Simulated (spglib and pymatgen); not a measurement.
**K(Zr3Te4)4 in P-1**

Space group P-1 (No. 2); a = 7.9751 Å, b = 11.1283 Å, c = 11.8209 Å, α = 118.05°, β = 109.70°, γ = 90.01°

```json
[
 {"atom": "K", "site": "1d", "symmetry": "-1", "x": "0.5000", "y": "0.0000", "z": "0.0000"},
 {"atom": "Zr", "site": "2i", "symmetry": "1", "x": "0.1226", "y": "0.3648", "z": "0.4919"},
 {"atom": "Zr", "site": "2i", "symmetry": "1", "x": "0.6201", "y": "0.3658", "z": "0.4923"},
 {"atom": "Zr", "site": "2i", "symmetry": "1", "x": "0.6883", "y": "0.4922", "z": "0.1260"},
 {"atom": "Zr", "site": "2i", "symmetry": "1", "x": "0.1875", "y": "0.4923", "z": "0.1272"},
 {"atom": "Zr", "site": "2i", "symmetry": "1", "x": "0.1913", "y": "0.1265", "z": "0.6344"},
 {"atom": "Zr", "site": "2i", "symmetry": "1", "x": "0.6944", "y": "0.1276", "z": "0.6354"},
 {"atom": "Te", "site": "2i", "symmetry": "1", "x": "0.2703", "y": "0.3449", "z": "0.2916"},
 {"atom": "Te", "site": "2i", "symmetry": "1", "x": "0.7720", "y": "0.3459", "z": "0.2928"},
 {"atom": "Te", "site": "2i", "symmetry": "1", "x": "0.1511", "y": "0.7081", "z": "0.0530"},
 {"atom": "Te", "site": "2i", "symmetry": "1", "x": "0.6523", "y": "0.7079", "z": "0.0527"},
 {"atom": "Te", "site": "2i", "symmetry": "1", "x": "0.5469", "y": "0.0529", "z": "0.3458"},
 {"atom": "Te", "site": "2i", "symmetry": "1", "x": "0.0475", "y": "0.0530", "z": "0.3449"},
 {"atom": "Te", "site": "2i", "symmetry": "1", "x": "0.0411", "y": "0.6663", "z": "0.3337"},
 {"atom": "Te", "site": "2i", "symmetry": "1", "x": "0.4588", "y": "0.3331", "z": "0.6672"}
]
```

**Question.** Expand the sites to the full conventional cell.

**Answer.** 29 atoms, in fractional coordinates:

| atom | x | y | z |
|---|---|---|---|
| K | 0.5000 | 0.0000 | 0.0000 |
| Zr | 0.1226 | 0.3648 | 0.4919 |
| Zr | 0.8774 | 0.6352 | 0.5081 |
| Zr | 0.3799 | 0.6342 | 0.5077 |
| Zr | 0.6201 | 0.3658 | 0.4923 |
| Zr | 0.3117 | 0.5078 | 0.8740 |
| Zr | 0.6883 | 0.4922 | 0.1260 |
| Zr | 0.1875 | 0.4923 | 0.1272 |
| Zr | 0.8125 | 0.5077 | 0.8728 |
| Zr | 0.1913 | 0.1265 | 0.6344 |
| Zr | 0.8087 | 0.8735 | 0.3656 |
| Zr | 0.3056 | 0.8724 | 0.3646 |
| Zr | 0.6944 | 0.1276 | 0.6354 |
| Te | 0.2703 | 0.3449 | 0.2917 |
| Te | 0.7297 | 0.6551 | 0.7083 |
| Te | 0.2280 | 0.6541 | 0.7072 |
| Te | 0.7720 | 0.3459 | 0.2928 |
| Te | 0.1511 | 0.7081 | 0.0530 |
| Te | 0.8489 | 0.2919 | 0.9470 |
| Te | 0.3477 | 0.2921 | 0.9473 |
| Te | 0.6523 | 0.7079 | 0.0527 |
| Te | 0.4531 | 0.9471 | 0.6542 |
| Te | 0.5469 | 0.0529 | 0.3458 |
| Te | 0.0475 | 0.0530 | 0.3449 |
| Te | 0.9525 | 0.9470 | 0.6551 |
| Te | 0.0411 | 0.6663 | 0.3337 |
| Te | 0.9589 | 0.3337 | 0.6663 |
| Te | 0.4588 | 0.3331 | 0.6672 |
| Te | 0.5412 | 0.6669 | 0.3328 |

The structure is the DFT-relaxed one (GGA, GGA+U or r2SCAN) of Materials Project entry mp-1224116. By spglib and pymatgen, symprec 0.01 Å.
